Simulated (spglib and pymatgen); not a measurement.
Space group Pnma (No. 62); a = 11.7883 Å, b = 3.7075 Å, c = 10.3496 Å, α = 90.00°, β = 90.00°, γ = 90.00°

| atom | site | symmetry | x | y | z |
|---|---|---|---|---|---|
| Pr | 4c | .m. | 0.2001 | 0.2500 | 0.9171 |
| Co | 4c | .m. | 0.0126 | 0.7500 | 0.2927 |
| Co | 4c | .m. | 0.4899 | 0.2500 | 0.4031 |
| Co | 4c | .m. | 0.1742 | 0.2500 | 0.2207 |
| Co | 4c | .m. | 0.1963 | 0.2500 | 0.6168 |
| Co | 4c | .m. | 0.4342 | 0.2500 | 0.0313 |
| P | 4c | .m. | 0.1108 | 0.2500 | 0.4189 |
| P | 4c | .m. | 0.3659 | 0.2500 | 0.2222 |
| P | 4c | .m. | 0.1052 | 0.7500 | 0.1066 |

Q: Do the factor-group analysis of the Γ-point phonons.

A: Point group mmm, 36 atoms in the primitive cell, 108 modes. Γ = 18Ag + 9B1g + 18B2g + 9B3g + 9Au + 18B1u + 9B2u + 18B3u. Acoustic: B1u + B2u + B3u. IR active: 17B1u + 8B2u + 17B3u. Raman active: 18Ag + 9B1g + 18B2g + 9B3g. Silent: 9Au. (Labels as in phonopy's character tables, standard setting.)

Q: Can this crystal be polar, piezoelectric or chiral, and how many independent tensor components has it?

A: 
```
Quantity                                                                               Result
------------------------  -------------------------------------------------------------------
Point group                                                                               mmm
Centre of inversion                                                                       yes
Chiral (Sohncke) group                                                                     no
Spontaneous polarisation                                                            forbidden
Dielectric tensor                                       3 independent; non-zero ε11, ε22, ε33
Piezoelectric tensor                                                                 all zero
Elastic tensor            9 independent; non-zero C11, C12, C13, C22, C23, C33, C44, C55, C66
```

(Cartesian frame: a along x, b in the xy plane; Voigt indices.)

Coordinates from mp-1204625 of the Materials Project (computed, not measured). Worked out with spglib and pymatgen to 0.01 Å.
